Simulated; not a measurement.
# Li2HgTe2 (built on the sites of a database entry of K2HgO2): a soft mode frozen in

Aim: this structure of Li2HgTe2 (built on the sites of a database entry of K2HgO2) is to be tested for unstable modes, and one is followed downhill.

Program: an electronic-structure code. Level of theory: DFT LDA, scalar-relativistic, plane waves, PAW. Results are calculated unless marked as measured.

The structure was built from a prototype and need not be the compound's stable phase.

### Step 1. The starting structure

Symmetry: I4/mmm, No. 139, tetragonal system. The conventional cell has a = 4.109 Å, b = 4.109 Å, c = 16.503 Å, α = 90.00°, β = 90.00°, γ = 90.00°. Li has 5 Te at 2.91 to 2.94 Å nearest. Nearest to Hg lie 2 Te at 2.59 Å. Te has 1 Hg at 2.59 Å and 5 Li at 2.91 to 2.94 Å nearest. Farther neighbours and most contacts between anions are not listed.

### Step 2. Linear response at the zone centre

The cell comes from relaxations at this level that are not shown. The zone centre is the only wavevector solved here; it holds the modes that light can see, as far as symmetry allows. No field response is asked.

File input.yaml:

```yaml
crystal:
  lattice:
    - [-2.0546133287, 2.0546133287, 8.2513960859]
    - [2.0546133287, -2.0546133287, 8.2513960859]
    - [2.0546133287, 2.0546133287, -8.2513960859]
  atoms:
    - { symbol: Li, position: [0.3350533855, 0.3350533855, 0.0] }
    - { symbol: Li, position: [0.6649466145, 0.6649466145, 0.0] }
    - { symbol: Hg, position: [0.0, 0.0, 0.0] }
    - { symbol: Te, position: [0.1569708864, 0.1569708864, 0.0] }
    - { symbol: Te, position: [0.8430291136, 0.8430291136, 0.0] }
kpoints:
  mp_grid: { grid: [12, 12, 12] }
hamiltonian:
  xc: lda
scf:
  occupations: { method: gaussian, width: 0.01 }
output:
  eigenvalues: true
phonons:
  method: dfpt
```

Started as:

```bash
> dft run input.yaml --threads 8 --pin off --max-ram 14336MiB --backend cpu --events-out ev --progress --plain --runs-dir out
```

Numbers of over 12 decimals in the logs are rounded to 6 here.

The log of the run:

```text
zone centre: on kpoints.mp_grid the ground state, and the responses unless they are solved on pairs of k-points, stand on 280 of the mesh's 1728 k-points, reduced under 4 symmetry operations, with k and −k counted as one. Each operation leaves every solved displacement unchanged or reverses it
Engine: dft, aarch64-unknown-linux-gnu
Pseudopotentials: kind: paw
Pseudopotential: Li, paw, valence charge 3, recommended cutoff 420 eV (normal), Li.paw
Pseudopotential: Hg, paw, valence charge 20, recommended cutoff 420 eV (normal), Hg.paw
Pseudopotential: Te, paw, valence charge 16, recommended cutoff 420 eV (normal), Te.paw
Functional definition: SPW92
  exchange = slater_x
  correlation = pw_c
Crystal: 5 atoms, lattice volume = 139.331 Å³
Basis set: ecut = 420 eV, 2727 PW (Γ), exchange–correlation on 120×120×120 points (8 copies of the dense FFT grid, shifted against one another)
Bands: 35, of which v1, the nominal top of the filled ones, is band 29 counted from 1 (28 counted from 0)
Symmetry: 16 space group operations
k-points: 280 of 1728 (irreducible under 4 space group operations, time reversal used)
Non-local potential: Li, projectors of the file, l = 0: 3, l = 1: 2, l = 2: 1
Non-local potential: Hg, projectors of the file, l = 0: 3, l = 1: 2, l = 2: 2, l = 3: 1
Non-local potential: Te, projectors of the file, l = 0: 2, l = 1: 2, l = 2: 2, l = 3: 2
PAW form: soft (Blöchl's): semilocal exchange-correlation on the pseudo side does not see the compensation charge
PAW frozen core: Hg, regenerated for the run's functional, and the local potential with it (the file was generated under x = pbe(κ = 0.804, μ = 0.219515), c = pbe(β = 0.066725))
PAW frozen core: Te, regenerated for the run's functional, and the local potential with it (the file was generated under x = pbe(κ = 0.804, μ = 0.219515), c = pbe(β = 0.066725))
PAW one-centre angular grid: Li, 110 points (default); XC on 64 Gauss nodes
PAW one-centre angular grid: Hg, 590 points (default); XC on 64 Gauss nodes
PAW one-centre angular grid: Te, 590 points (default); XC on 64 Gauss nodes
Initial density: superposition of atomic densities (neutral atoms: chi_scale 0, normalization atom), corrected by the library's trained network
Initial wavefunctions: pseudopotential atomic-orbital guess
Functional: x = slater, c = lda
SCF iter   1: F=—  HF=-27582.597820 eV  |F-HF|=—  |Δ(HF+E_count)|=         —  Δρ=4.48e-3  dr2=2.16e-2  ethr=1.77e-3  ⟨swp⟩=7.4  Hψ=43403  notcnv=0
preconditioner: auto → Resta (q_TF=auto, 2.358 Å⁻¹)  ε∞=4.0  [insulator: Δε(μ)=0.143 eV  Ē_g=9.238 eV  σ=0.010 eV  W_gap=1.00  n_scr=34 (ndim 8)  ℏωp=16.0 eV  f_vac=0.084  D(μ)=0.00/eV (n_scr^D=0)  ε∞_Penn≈4.0]
SCF iter   2: F=—  HF=-27582.586314 eV  |F-HF|=—  |Δ(HF+E_count)|=   1.15e-2  Δρ=2.14e-3  dr2=3.01e-3  ethr=3.73e-5  ⟨swp⟩=2.7  Hψ=20926  notcnv=0  defer=388
SCF iter   3: F=—  HF=-27582.584638 eV  |F-HF|=—  |Δ(HF+E_count)|=   1.68e-3  Δρ=5.51e-4  dr2=4.72e-4  ethr=5.19e-6  ⟨swp⟩=2.1  Hψ=17725  notcnv=0  defer=389
SCF iter   4: F=—  HF=-27582.584613 eV  |F-HF|=—  |Δ(HF+E_count)|=   2.51e-5  Δρ=1.94e-4  dr2=6.82e-5  ethr=8.13e-7  ⟨swp⟩=2.7  Hψ=15134  notcnv=0  defer=389
SCF iter   5: F=—  HF=-27582.584613 eV  |F-HF|=—  |Δ(HF+E_count)|=   1.13e-8  Δρ=3.30e-5  dr2=2.34e-6  ethr=1.18e-7  ⟨swp⟩=2.0  Hψ=11762  notcnv=0  defer=389
SCF iter   6: F=—  HF=-27582.584649 eV  |F-HF|=—  |Δ(HF+E_count)|=   3.63e-5  Δρ=1.10e-5  dr2=2.77e-7  ethr=4.04e-9  ⟨swp⟩=2.0  Hψ=15578  notcnv=0  defer=389
SCF iter   7: F=—  HF=-27582.584649 eV  |F-HF|=—  |Δ(HF+E_count)|=   3.39e-8  Δρ=2.87e-6  dr2=1.88e-8  ethr=4.78e-10  ⟨swp⟩=2.6  Hψ=15194  notcnv=0  defer=389
SCF iter   8: F=—  HF=-27582.584649 eV  |F-HF|=—  |Δ(HF+E_count)|=   4.54e-9  Δρ=1.02e-6  dr2=2.13e-9  ethr=3.24e-11  ⟨swp⟩=2.1  Hψ=17211  notcnv=0  defer=389
SCF iter   9: F=—  HF=-27582.584649 eV  |F-HF|=—  |Δ(HF+E_count)|=  8.00e-10  Δρ=4.05e-7  dr2=2.52e-10  ethr=3.67e-12  ⟨swp⟩=2.0  Hψ=17216  notcnv=0  defer=389
SCF iter  10: F=—  HF=-27582.584649 eV  |F-HF|=—  |Δ(HF+E_count)|=  7.64e-11  Δρ=9.54e-8  dr2=1.72e-11  ethr=1.00e-12  ⟨swp⟩=2.0  Hψ=11122  notcnv=0  defer=389
SCF iter  11: F=-27582.584649 eV  HF=-27582.584649 eV  |F-HF|=1.09e-11  |Δ(HF+E_count)|=  3.64e-12  Δρ=3.48e-8  dr2=2.18e-12  ethr=1.00e-12  ⟨swp⟩=11.1  Hψ=48395  notcnv=0
SCF 1 converged in 11 iterations: F = -27582.584649 eV  dr2 = 2.18e-12
  greatest PAW one-centre occupation: 1.000 electrons in one spin orbital (limit 2), on the Hg atom at site 2 (counted from 0), in its partial waves of l = 0
DFPT response loops at Γ: preconditioner auto → Resta (q_TF=auto, 2.358 Å⁻¹)  ε∞=24.3 (no band partly filled); β = 1.00, the filter's whole step (`scf.mixing.beta` (0.50) is not read by the response loops at its default; to damp them type it under 1.00, their step now; it binds the ground state too); Broyden in place of MSR1
SCF converged after 11 iterations
Free energy (F): -27582.584649 eV
Harris-Foulkes:  -27582.584649 eV  (|F-HF|=1.09e-11)
Internal energy: -27582.584649 eV  (E = F + TS)
E sigma→0 (E₀):  -27582.584649 eV
Fermi energy:    6.563442 eV
--- Per-component energies (eV) ---
  E_band       = -1299.193461
  E_kinetic    = 1012.874448
  E_local      = -6980.904468  (includes V_loc(G=0)·N_el)
  E_nonlocal   = -594.826979
  E_hartree    = 3500.581672
  E_xc         = -488.072890
  E_vxc        = -499.672315  (∫ρ·V_xc dr)
  E_paw        = -18713.376079  (= ΣΔE_a)
  E_vpaw       = -1237.827991  (= ΣTr[D̂ρ^β])
  E_aug_tail   = 0.000429  (compensation charges beyond the density's cutoff)
  E_ewald      = -5320.794199
  E_core_change = 1.933415  (= ΣΔE_core)
  E_smearing   = -0.000000  (= −TS)
  E_closure    = 0.000000  (closes the sum)
  Σ components = -27582.584649   (vs F -27582.584649, Δ=0.00e0)
--- Band table (eV; the first three rows and the last of 280) ---
  k-point 0: bands = [... 25 lower, 5.3995, 5.3995, 5.7575, 5.7575, 6.6134, 9.9973, 10.0509, 10.9501, ... 2 higher]
  k-point 1: bands = [... 25 lower, 5.1550, 5.3919, 5.4313, 5.5447, 6.7979, 10.1233, 10.2647, 11.3287, ... 2 higher]
  k-point 2: bands = [... 25 lower, 4.6104, 4.7996, 5.0471, 5.3163, 7.1186, 9.5867, 10.5295, 10.8275, ... 2 higher]
  k-point 279: bands = [... 25 lower, 5.0797, 5.0797, 6.2048, 6.2048, 8.3357, 9.9150, 10.0631, 10.9028, ... 2 higher]
--- Phonons (Γ-DFPT): 6 representative perturbations + reference, on 280 of 1728 k-points (Σ response iterations 22) ---
  k mesh reduced under 4 symmetry operations, with k and −k counted as one. Each operation leaves every solved displacement unchanged or reverses it
  ASR residual: 2.848e-5 → 0.000e0 eV/Å²; symmetrization residual: 2.273e-6 eV/Å²
  ASR residual per site (eV/Å²): 3.78e-6 3.78e-6 5.22e-6 2.85e-5 2.85e-5
  Γ frequencies (cm⁻¹): -41.78 -41.78 0.00 0.00 0.00 35.81 35.81 149.89 192.13 197.41 197.41 203.49 206.25 206.25 209.10
  non-analytic LO–TO correction: not included (Born effective charges unavailable; polar crystals: no LO–TO splitting at Γ)
```

The job ended after 3.5 min (8 threads of Arm Neoverse V2, shared host; peak memory 4.3 GiB).

Numbers from this step:

| Item | Value |
| --- | --- |
| gap on the k-mesh | 0.1019 eV |
| volume per atom | 27.87 Å³ |
| sum-rule residual before enforcement | 2.85e-5 eV/Å² |
| point group | 4/mmm |
| highest optical mode at the zone centre (no LO-TO term) | 209.1 cm⁻¹ |
| lowest optical zone-centre mode | -41.78 cm⁻¹ |

Without the LO-TO term. Patterns of degenerate modes are one choice out of their space. Modes at Γ, with each element's share of the kinetic energy (negative means imaginary):

| mode | frequency (cm⁻¹) | symmetry | Li % | Hg % | Te % |
| --- | --- | --- | --- | --- | --- |
| 1 | -41.8 | Eg | 6 | 0 | 94 |
| 2 | -41.8 | Eg | 6 | 0 | 94 |
| 3 | 0.0 | acoustic | 3 | 43 | 54 |
| 4 | 0.0 | acoustic | 3 | 43 | 54 |
| 5 | 0.0 | acoustic | 3 | 43 | 54 |
| 6 | 35.8 | Eu | 1 | 57 | 42 |
| 7 | 35.8 | Eu | 1 | 57 | 42 |
| 8 | 149.9 | A1g | 5 | 0 | 95 |
| 9 | 192.1 | A1g | 95 | 0 | 5 |
| 10 | 197.4 | Eu | 96 | 0 | 4 |
| 11 | 197.4 | Eu | 96 | 0 | 4 |
| 12 | 203.5 | A2u | 88 | 1 | 10 |
| 13 | 206.2 | Eg | 94 | 0 | 6 |
| 14 | 206.2 | Eg | 94 | 0 | 6 |
| 15 | 209.1 | A2u | 9 | 56 | 35 |

Displacements in mode 2 (-41.8 cm⁻¹), the largest set to 1:
```
Li1  1.00 -0.02  0.00
Li2 -1.00  0.02  0.00
Hg3  0.00  0.00  0.00
Te4 -0.90  0.02  0.00
Te5  0.90 -0.02  0.00
```

Displacements in mode 14 (206.2 cm⁻¹), the largest set to 1:
```
Li1 -1.00  0.00  0.00
Li2  1.00  0.00  0.00
Hg3  0.00  0.00  0.00
Te4 -0.06  0.00  0.00
Te5  0.06  0.00  0.00
```

Before it was imposed, the acoustic sum rule was missed by 2.8e-5 eV/Å². Small misses are needed for a sound result but don't prove that mesh and cutoff are converged. The lowest optical mode is imaginary, 41.8i cm⁻¹, so the energy falls along it.

### Step 3. The mode frozen in, largest atomic shift 0 Å

The mode followed lies at Γ with frequency 41.8i cm⁻¹ and is 2-fold degenerate, the softest among the wavevectors solved. At small amplitude the distorted cell has space group no. 12 by a symmetry search on the positions. The undistorted cell that holds it gives the zero of energy on the same k mesh.

input.yaml, as its differences from that of step 2:

```diff
@@ -18,4 +18,4 @@
 output:
+  forces: true
+  stress: true
   eigenvalues: true
-phonons:
-  method: dfpt
```

The log of the run:

```text
[...]
k-point 0: bands = [... 25 lower, 5.3995, 5.3995, 5.7575, 5.7575, 6.6134, 9.9973, 10.0510, 10.9501, ... 1 higher]
  k-point 1: bands = [... 25 lower, 5.1550, 5.3919, 5.4313, 5.5447, 6.7979, 10.1233, 10.2647, 11.3288, ... 1 higher]
  k-point 2: bands = [... 25 lower, 4.6104, 4.7996, 5.0471, 5.3163, 7.1186, 9.5867, 10.5295, 10.8275, ... 1 higher]
  k-point 162: bands = [... 25 lower, 5.0797, 5.0797, 6.2048, 6.2048, 8.3357, 9.9150, 10.0631, 10.9028, ... 1 higher]
[key lines of the parts left out:]
SCF converged after 7 iterations
Free energy (F): -27582.584649 eV
Fermi energy:    6.563437 eV
P = ⅓ Tr σ = -0.0013 GPa (-0.013 kbar)
```

Wall time 4.8 s (8 threads); peak memory 0.88 GiB; 36 s of CPU time.

This step gave:

```yaml
pressure: -0.001338 GPa
energy_from_the_undistorted_cell: 0 meV/atom
```

The run ends at a pressure of 0.00 GPa, with forces up to 5.6e-4 eV/Å.

### Step 4. The mode frozen in, largest atomic shift 0.6 Å

The atoms are moved along the unstable eigenvector, the largest shift by 0.6 Å, with the cell fixed.

input.yaml, the sections that differ from step 3:

```yaml
crystal:
  lattice:
    - [-2.0546133287, 2.0546133287, 8.2513960859]
    - [2.0546133287, -2.0546133287, 8.2513960859]
    - [2.0546133287, 2.0546133287, -8.2513960859]
  atoms:
    - { symbol: Li, position: [0.3350533855, 0.1890405101, -0.1460128754] }
    - { symbol: Li, position: [0.6649466145, 0.8109594899, 0.1460128754] }
    - { symbol: Hg, position: [0.0, 0.0, 0.0] }
    - { symbol: Te, position: [0.1569708864, 0.288229202, 0.1312583157] }
    - { symbol: Te, position: [0.8430291136, 0.711770798, -0.1312583157] }
# kpoints, hamiltonian, scf, output: as in step 3
```

The log of the run:

```text
[...]
Crystal: 5 atoms, lattice volume = 139.331 Å³
Basis set: ecut = 420 eV, 2727 PW (Γ), FFT grids on a1+a3, a2+a3, a3
Bands: 35, of which v1, the nominal top of the filled ones, is band 29 counted from 1 (28 counted from 0)
Symmetry: 4 space group operations
[...]
k-points: 476 of 1728
[...]
k-point 0: bands = [... 25 lower, 5.3269, 5.4009, 5.6852, 5.8029, 6.5318, 9.5646, 10.0753, 10.6168, ... 1 higher]
  k-point 1: bands = [... 25 lower, 5.0719, 5.2780, 5.5269, 5.5644, 6.7155, 9.6417, 10.3918, 10.9293, ... 1 higher]
  k-point 2: bands = [... 25 lower, 4.5118, 4.8930, 5.0417, 5.2985, 7.0693, 9.5677, 10.1634, 11.0448, ... 1 higher]
  k-point 475: bands = [... 25 lower, 5.0470, 5.4686, 5.5601, 6.2060, 8.7801, 9.4925, 10.1692, 10.9372, ... 1 higher]
[key lines of the parts left out:]
SCF converged after 7 iterations
Free energy (F): -27582.681383 eV
Fermi energy:    6.664887 eV
P = ⅓ Tr σ = -0.9080 GPa (-9.080 kbar)
```

Wall time 12 s (8 threads); peak memory 1.7 GiB.

This step gave:

- pressure: -0.9080 GPa
- gap on the k-mesh: 0 eV
- energy from the undistorted cell: -19.35 meV/atom

The energy, extrapolated to zero smearing, is -19.35 meV/atom against the undistorted cell.

The run ends at a pressure of -0.91 GPa, with forces up to 0.17 eV/Å.

### Step 5. Energy along the mode, all amplitudes (two of the runs are shown above)

An imaginary frequency means negative curvature, so the energy should fall and then rise again as anharmonic terms take over.

Numbers from this step:

```yaml
depth_at_the_lowest_point_sampled: 19.35 meV/atom
largest_atomic_shift_at_that_point: 0.6 Å
```

Table of energy from the parent by largest atomic shift:

| largest atomic shift (Å) | energy from the parent (meV/atom) |
| --- | --- |
| 0.000 | 0 |
| 0.040 | -0.225 |
| 0.080 | -0.889 |
| 0.140 | -2.63 |
| 0.220 | -6.03 |
| 0.320 | -11.1 |
| 0.450 | -16.9 |
| 0.600 | -19.3 |

Displacement at unit largest shift by atom:

| atom | x (Å) | y (Å) | z (Å) | size |
| --- | --- | --- | --- | --- |
| Li1 | -1.00 | 0.00 | 0.00 | 1.00 |
| Li2 | 1.00 | 0.00 | 0.00 | 1.00 |
| Hg3 | 0.00 | 0.00 | 0.00 | 0.00 |
| Te4 | 0.90 | 0.00 | 0.00 | 0.90 |
| Te5 | -0.90 | 0.00 | 0.00 | 0.90 |

The lowest of the steps tried is the last one, at 0.6 Å, 19.3 meV/atom below the parent; the bottom of the well need not coincide with a step.

[end of part 1 of 2]

[Logs are printed without paths, hosts, clocks, repeated set-up lines and the standing remarks that a program may print on its own settings, such as how far it seeks lower states.]

[Hosts, paths, dates, database ids (printed as entryN), source tags and the programs' standing remarks are cut or masked in the printed files.]
